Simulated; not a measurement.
A user runs the unnamed code on a (101) slab of Pt (cut from a parent of space group no. 225; 12 atoms in the cell) and asks whether the run is sound. The aim is a self-consistent single point with DFT, PBE, plane waves, PAW files.

Cell that was meant: a = 3.9917 Å, b = 5.6450 Å, c = 22.9706 Å, α = 90.00°, β = 90.00°, γ = 90.00°.

Part of the input:

Input for the unnamed code:
```yaml
    - { symbol: Pt, position_ang: [0.000000, 5.409834, 14.970606] }
    - { symbol: Pt, position_ang: [1.995826, 3.998572, 13.576497] }
kpoints:
  mp_grid: { grid: [1, 1, 1] }
hamiltonian:
  xc: pbe
  pseudopotentials: { paw: { folder: ./paw }, kind: paw }
```

Output, abridged:

```
   [... lines left out ...]
Bands: 130, of which v1, the nominal top of the filled ones, is band 108 counted from 1 (107 counted from 0)
Symmetry: 16 space group operations
Space group: Pmmn (ITA 59), of the structure as read, at distance tolerance 8.0e-5 Å
k-points: 1
Initial density: superposition of atomic densities (neutral atoms: chi_scale 0, normalization atom)
Initial wavefunctions: pseudopotential atomic-orbital guess
Eigensolver: davidson
Functional: x = pbe(κ = 0.804, μ = 0.2195149727645171), c = pbe(β = 0.06672455060314922)
SCF iter   1: F=—  HF=-150290.015436 eV  |F-HF|=—  |Δ(HF+E_count)|=         —  Δρ=5.26e-2  dr2=2.06e1  ethr=3.10e-3  ⟨swp⟩=8.0  Hψ=520  notcnv=0
all-band conjugate gradients solve this SCF's bands
preconditioner: auto → LDOS
SCF iter   2: F=—  HF=-150288.896807 eV  |F-HF|=—  |Δ(HF+E_count)|=    1.12e0  S|Δr|=    0.00e0  Δρ=4.73e-2  dr2=9.55e0  ethr=3.10e-3  ⟨swp⟩=3.0  Hψ=260  notcnv=0  defer=10
   [... lines left out ...]
SCF iter  12: F=—  HF=-150286.250084 eV  |F-HF|=—  |Δ(HF+E_count)|=   5.96e-7  S|Δr|=    0.00e0  Δρ=1.66e-5  dr2=3.08e-6  ethr=6.90e-9  ⟨swp⟩=1.0  Hψ=120  notcnv=0  defer=10
SCF iter  13: F=—  HF=-150286.250084 eV  |F-HF|=—  |Δ(HF+E_count)|=   1.46e-7  S|Δr|=    0.00e0  Δρ=7.40e-6  dr2=3.13e-7  ethr=1.42e-9  ⟨swp⟩=2.0  Hψ=162  notcnv=0  defer=10
SCF iter  14: F=-150286.250084 eV  HF=-150286.250084 eV  |F-HF|=1.76e-8  |Δ(HF+E_count)|=   4.59e-8  S|Δr|=    0.00e0  Δρ=2.34e-6  dr2=6.46e-8  ethr=4.63e-11  ⟨swp⟩=17.0  Hψ=618  notcnv=0
SCF 1 converged in 14 iterations: F = -150286.250084 eV  dr2 = 6.46e-8
Stability not checked (fill_not_monotonic)
Free energy (F): -150286.250084 eV
Internal energy: -150286.482502 eV  (E = F + TS)
E sigma→0 (E₀):  -150286.327557 eV
Entropy (-TS):   0.232418 eV (19.368 meV/atom)
Fermi energy:    4.441300 eV
--- Forces (eV/Å), atoms counted from 1 ---
  atom   1  Pt    -0.00000000    -0.00000000    -1.05099423
  atom   2  Pt     0.00000000    -0.00000000    -0.44563028
  atom   3  Pt     0.00000000    -0.00000000    -1.05099423
   [... lines left out ...]
  atom  12  Pt    -0.00000000     0.00000000     1.05099423
--- Stress (GPa, compression-positive) ---
       -7.352422      -0.000000      -0.000000
       -0.000000       3.415424       0.000000
       -0.000000       0.000000       4.560596
  P = ⅓ Tr σ = 0.2079 GPa (2.079 kbar)
  The stress holds the Pulay correction. Without it, at fixed plane waves, as pw.x and ABINIT print it: P = 0.1838 GPa
```

**Question.** Can these results be used? Check the input.

**Answer.** The run is not sound. The fault is a single k-point for a small metallic cell. One k-point cannot sample the Fermi surface of a small cell. To fix it, use a converged k-point mesh. The run converged in 14 iterations without an error; against the sound input the free energy goes up by 362 meV/atom and the largest force goes from 0.852 to 1.051 eV/Å.

An input that runs soundly differs in these lines (not the only fix; some lines may just follow from the change or write a value another way):
```diff
-  mp_grid: { grid: [1, 1, 1] }
+  mp_grid: { grid: [5, 4, 1] }
```

With that input, the run converged in 12 iterations: free energy E − TS (on the zero of these files) -150290.5943 eV; Fermi level (on the code's own zero) 4.58 eV; pressure averaged over the cell with its vacuum -3.42 GPa; largest force (vector length) 0.852 eV/Å (DFT, PBE, plane waves, PAW files).

On the sound input: the starting cell comes from a database of computed structures (which also holds hypothetical and non-ambient phases and stackings), without a prior relaxation at this level. The slab is cut from that crystal, and its faces are unrelaxed. Its lattice was rescaled in the plane by a random factor within 2.5 % of one. Spin-orbit coupling is off. Spin polarisation is off.
